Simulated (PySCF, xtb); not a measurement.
Si(Br)(OH)3 (BrH3O3Si), SMILES O[Si](O)(O)Br.

GFN2-xTB run with xtb 6.7.1 at its own geometry gives an orbital gap of 7.94 eV and a dipole moment of 4.66 D.

The structure is a stationary point at PBE-D3(BJ)/def2-SVP. Other conformers were not sampled.

Q: What does PySCF with PBE/def2-TZVP give? (The exact figures need the calculation; the answer reports its results.)

A: gap 6.34 eV (levels -7.24 and -0.90 eV), dipole 0.73 D.
